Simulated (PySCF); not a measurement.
Gas-phase reaction: 2 COS + 3 O2 ⇌ 2 SO3 + 2 CO

Computed with PySCF (xtb for GFN2) and rigid-rotor harmonic-oscillator thermochemistry at 1 bar. The comparison is the NASA 1993 polynomial table, which mixes measured and estimated data. † marks an energy on the PBE0/def2-TZVP geometry and frequencies; other levels use their own. MP2 and CCSD(T) freeze the core. 6-31G* has spherical d functions here. Open shells (unrestricted): O2 (multiplicity 3); the rest are closed-shell singlets. GFN2 has no spin-polarisation term. B3LYP is the form with VWN-RPA correlation. MP2 isn't extrapolated to the basis-set limit. CCSD(T) isn't extrapolated to the basis-set limit. Warning, large T1 diagnostic: COS (CCSD(T)/def2-SVP†).

```csv
level,"ΔH°(298 K), kJ"
table,-735.8
B3LYP/6-31G*,…
CCSD(T)/def2-SVP†,-244.9
GFN2-xTB,-1113.3
HF/def2-TZVP†,-458.1
M06-2X/def2-TZVP†,-623.4
MP2/def2-TZVPP†,…
PBE/def2-TZVP†,…
PBE0/def2-QZVP†,-588.2
PBE0/def2-SVP†,-196.3
PBE0/def2-TZVP,…
```

Task: Some entries are withheld; supply them.

Result: 
- B3LYP/6-31G*, ΔH°(298 K), kJ: -274.9
- MP2/def2-TZVPP†, ΔH°(298 K), kJ: -739.5
- PBE/def2-TZVP†, ΔH°(298 K), kJ: -551.8
- PBE0/def2-TZVP, ΔH°(298 K), kJ: -564.2
